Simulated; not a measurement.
Potential energy curve for SMILES CO, singlet. The C1–H6 bond (C1 also carries H, H, O; H6 carries nothing else) is varied alone, starting from the PBE0/def2-TZVP optimised geometry. Each curve is given relative to its own lowest point near equilibrium.

| R / Å | A | B | C | D |
|---|---|---|---|---|
| 0.81 | 55.5 | 55.3 | 54.2 | 55.1 |
| 0.87 | 30.0 | 29.9 | 28.8 | 29.6 |
| 0.95 | 10.4 | 10.3 | 9.5 | 10.1 |
| 0.99 | 5.0 | 5.0 | 4.3 | 4.8 |
| 1.02 | 2.4 | 2.4 | 1.9 | 2.2 |
| 1.06 | 0.5 | 0.5 | 0.2 | 0.4 |
| 1.10 | 0.0 | 0.0 | 0.0 | 0.0 |
| 1.13 | 0.4 | 0.4 | 0.7 | 0.5 |
| 1.18 | 2.2 | 2.3 | 2.9 | 2.5 |
| 1.27 | 8.1 | 8.2 | 9.7 | 8.7 |
| 1.38 | 17.7 | 17.9 | 20.9 | 19.0 |
| 1.46 | 25.5 | 25.7 | 29.9 | 27.3 |
| 1.62 | 41.3 | 41.5 | 48.5 | 44.4 |
| 1.82 | 59.8 | 59.4 | 66.7 | 64.6 |
| 2.00 | 74.1 | 72.7 | 75.2 | 80.7 |
| 2.18 | 86.0 | 83.3 | 79.8 | 94.7 |
| 2.44 | 98.0 | 94.0 | 83.0 | 111.1 |
| 2.69 | 103.5 | 100.3 | 84.2 | 123.2 |
| 2.98 | 105.9 | 104.2 | 84.9 | 133.3 |
| 3.33 | 106.8 | 106.4 | 85.1 | 140.7 |
| 3.85 | 107.2 | 107.4 | 85.3 | 143.3 |

Energies in kcal/mol.

Task: Assign the columns to these levels of theory: FIC MRCISD+Q on CASSCF(2,2)/cc-pVTZ, frozen core run with an electronic-structure code; MP2 on RHF/cc-pVTZ, frozen core run with an electronic-structure code; CCSD(T) on UHF/cc-pVTZ, frozen core run with an electronic-structure code; the program with UHF/cc-pVTZ.

Result: A is UCCSD(T); B is MRCISD+Q; C is UHF; D is RMP2.

The unrestricted determinant behind UHF, UCCSD(T) is spin-contaminated at 1.82 to 3.85 Å (<S²> up to 1.0, against 0.00 for a pure singlet). The restricted form behind RMP2 keeps the bonding electrons paired and can't separate into open-shell fragments. The T1 diagnostic of CCSD on the restricted reference of RMP2 exceeds 0.045 at 2.69 to 3.85 Å.
